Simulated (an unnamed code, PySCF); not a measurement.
CH₂ClFOSi, SMILES O=C[Si@H](F)Cl. Atoms are numbered in the order given.

```xyz
7

O      2.4395    -0.7091    -0.0993
C      1.5304    -0.0761    -0.5833
Si    -0.2876    -0.4964    -0.1299
F     -1.1685    -0.5464    -1.4910
Cl    -0.9904     1.0497     1.0382
H      1.7327     0.7864    -1.2788
H     -0.3983    -1.7871     0.5781
```

The structure is a stationary point at B3LYP-D3(BJ)/def2-SVP. The structure was generated by enumeration; whether it is a known compound was not checked. Other conformers were not sampled.

Two levels are set side by side: PBE-D3(BJ)/def2-SVP (unnamed code) and B3LYP-D3(BJ)/def2-SVP (unnamed code). Each level has its own optimised geometry; the coordinates shown are those of the second. Frequencies come from the Hessian of PySCF at each geometry. Differences are taken from unrounded values.

| quantity | B3LYP-D3(BJ) | PBE-D3(BJ) | PBE-D3(BJ) minus B3LYP-D3(BJ) |
|---|---|---|---|
| mean bond length (Å) | 1.569 | 1.580 | 0.011 |
| bond O1–C2 (Å) | 1.209 | 1.217 | 0.008 |
| bond C2–Si3 (Å) | 1.920 | 1.932 | 0.012 |
| bond Si3–F4 (Å) | 1.622 | 1.635 | 0.013 |
| bond Si3–Cl5 (Å) | 2.061 | 2.068 | 0.007 |
| bond C2–H6 (Å) | 1.126 | 1.137 | 0.011 |
| bond Si3–H7 (Å) | 1.476 | 1.492 | 0.016 |
| highest harmonic wavenumber (cm⁻¹) | 2832 | 2738 | -93 |
| mean harmonic wavenumber (cm⁻¹) | 928 | 895 | -33 |
| zero-point energy (kcal/mol) | 19.91 | 19.20 | -0.71 |

Exact exchange shortens and stiffens bonds; PBE has none. Differences between two approximate levels are no errors against the true value.
